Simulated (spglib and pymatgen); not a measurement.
```cif
data_Ge4Mg4Ni4
_chemical_formula_sum 'Mg4 Ni4 Ge4'
_space_group_name_H-M_alt 'Pnma'
_space_group_IT_number 62
_space_group_name_Hall '-P 2ac 2n'
_cell_length_a 6.47975
_cell_length_b 4.10650
_cell_length_c 6.93888
_cell_angle_alpha 90.000
_cell_angle_beta 90.000
_cell_angle_gamma 90.000
loop_
_atom_site_label
_atom_site_type_symbol
_atom_site_symmetry_multiplicity
_atom_site_Wyckoff_symbol
_atom_site_fract_x
_atom_site_fract_y
_atom_site_fract_z
_atom_site_occupancy
Mg1 Mg 4 c 0.00237 0.25000 0.31228 1
Ni1 Ni 4 c 0.15415 0.75000 0.05438 1
Ge1 Ge 4 c 0.21029 0.25000 0.88166 1
```

Task: How many optical modes are there at Γ, of which symmetry, and which show in IR and Raman spectra?

Result: Point group mmm, 12 atoms in the primitive cell, 36 modes. Γ = 6Ag + 3B1g + 6B2g + 3B3g + 3Au + 6B1u + 3B2u + 6B3u. Acoustic: B1u + B2u + B3u. IR active: 5B1u + 2B2u + 5B3u. Raman active: 6Ag + 3B1g + 6B2g + 3B3g. Silent: 3Au. (Labels as in phonopy's character tables, standard setting.)

Structure: Materials Project mp-1102387, relaxed with DFT. By spglib and pymatgen, symprec 0.01 Å.
